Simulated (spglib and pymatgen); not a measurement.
Simulated powder pattern, Fe Kα, λ = 1.93735 Å (kinematic, ideal powder, no thermal factors, no anomalous dispersion; the 14 strongest lines at most, above 1 %, up to 2θ = 90°):

```csv
2θ (°),I/Imax (%)
26.02,86
37.12,68
45.89,100
53.51,48
60.44,34
66.92,25
79.09,32
84.95,16
```

Question: Pick the candidate that matches the pattern.
A) LiMg, Pmma (No. 51), a = 5.0257 Å, b = 3.0524 Å, c = 5.3805 Å, α = β = γ = 90.00°
B) LiMg3, P-6m2 (No. 187), a = b = 3.1462 Å, c = 10.1216 Å, α = β = 90.00°, γ = 120.00°
C) LiMg3, Pmm2 (No. 25), a = 3.1699 Å, b = 5.0499 Å, c = 5.4097 Å, α = β = γ = 90.00°
D) Li3Mg, Pm-3m (No. 221), a = b = c = 4.3034 Å, α = β = γ = 90.00°

Answer: D, Li3Mg, Pm-3m (No. 221), a = b = c = 4.3034 Å, α = β = γ = 90.00°

Other candidates: LiMg3, DFT-relaxed, Materials Project mp-1016222; LiMg, DFT-relaxed, Materials Project mp-1094675; LiMg3, DFT-relaxed, Materials Project mp-1094665.

The structure is the DFT-relaxed one (GGA, GGA+U or r2SCAN) of Materials Project entry mp-976254. Worked out with spglib and pymatgen to 0.01 Å.
